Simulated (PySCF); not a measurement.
Gas-phase reaction: H3SiOH + SiO(OH)2 ⇌ 2 SiH3 + 4 O

Energies from PySCF, thermal terms from the rigid-rotor harmonic-oscillator model, ideal gas at 1 bar. † marks an energy on the PBE0/def2-TZVP geometry and frequencies; other levels use their own. CCSD(T) freezes the core. 6-31G* has spherical d functions here. Open shells (unrestricted): SiH3 (multiplicity 2), O (multiplicity 3, electronic degeneracy 9); the rest are closed-shell singlets. Spin-orbit splitting is ignored; it lowers the true energy and changes the entropy of O. B3LYP is the form with VWN-RPA correlation. H3SiOH, SiO(OH)2: computed as isolated molecules; such fragments, hydroxides, amides, oligomers or adducts are transient or little studied in the gas. CCSD(T) isn't extrapolated to the basis-set limit; its ΔH°(298 K) is 2157.8 kJ in def2-SVP and 2375.8 kJ in def2-TZVPP. The harmonic model lacks anharmonicity and excited electronic states, which grow with temperature; levels with a mode under 35 cm⁻¹ are left out. Internal rotation in H3SiOH, SiO(OH)2 is treated as a harmonic vibration of one conformer, which makes the entropy rough.

```csv
level,"ΔE electronic, kJ","ΔH°(298 K), kJ","ΔS°(298 K), J/K","ΔG°(1400 K), kJ"
B3LYP/6-31G*,2316,2260,531,1503
CCSD(T)/def2-SVP†,2217,2158,532,1400
M06-2X/def2-TZVP†,2524,2466,532,1708
PBE/def2-TZVP†,2566,2508,532,1750
PBE0/def2-TZVP,2438,2379,532,1621
r2SCAN/def2-TZVP†,2484,2425,532,1668
LDA/def2-TZVP†,2995,2937,532,2179
ωB97X-V/def2-TZVP†,2492,2433,532,1676
```
ΔH° is lowest at CCSD(T)/def2-SVP† and highest at LDA/def2-TZVP†. No reference value is set beside these.
